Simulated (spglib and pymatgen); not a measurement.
This cell was written in a non-standard basis with a shifted origin.

```xyz
12
Lattice="4.4122 -8.1036 -16.2138 6.6633 -4.1126 -15.6210 4.4556 -0.0203 1.2226" Properties=species:S:1:pos:R:3 pbc="T T T"
Au     6.5383    -6.3489   -12.3238
Au    10.1997    -7.7255   -16.9595
Au    12.4136   -10.4436   -25.0726
Au    10.9878    -7.7434   -19.8317
Nd     3.9243    -4.9962   -11.5053
Nd     9.4729    -9.0834   -23.0636
Nd     3.9460    -0.9545    -2.7871
Nd     9.4946    -5.0418   -14.3454
Sb     6.7833    -3.6867   -13.1721
Sb     7.7503    -6.3765   -16.7411
Sb     2.3338    -2.2922    -5.6641
Sb     5.5365    -3.6584    -8.6280
```

Question: Find the space group, the conventional cell and the occupied Wyckoff positions.

Answer: Hexagonal, point group 6/mmm, Pearson symbol hP12; the primitive cell holds 12 atoms. Sites, in one of the equivalent choices of origin:

Space group P6₃/mmc (No. 194); a = b = 4.620 Å, c = 16.852 Å, α = β = 90.00°, γ = 120.00°

```json
[
 {"atom": "Nd", "site": "2a", "symmetry": "-3m.", "x": "0.0000", "y": "0.0000", "z": "0.0000"},
 {"atom": "Nd", "site": "2b", "symmetry": "-6m2", "x": "0.0000", "y": "0.0000", "z": "0.2500"},
 {"atom": "Sb", "site": "4f", "symmetry": "3m.", "x": "0.3333", "y": "0.6667", "z": "0.1102"},
 {"atom": "Au", "site": "4f", "symmetry": "3m.", "x": "0.6667", "y": "0.3333", "z": "0.1616"}
]
```

The structure is the DFT-relaxed one (GGA, GGA+U or r2SCAN) of Materials Project entry mp-1095305. (spglib and pymatgen; tolerance 0.01 Å.)
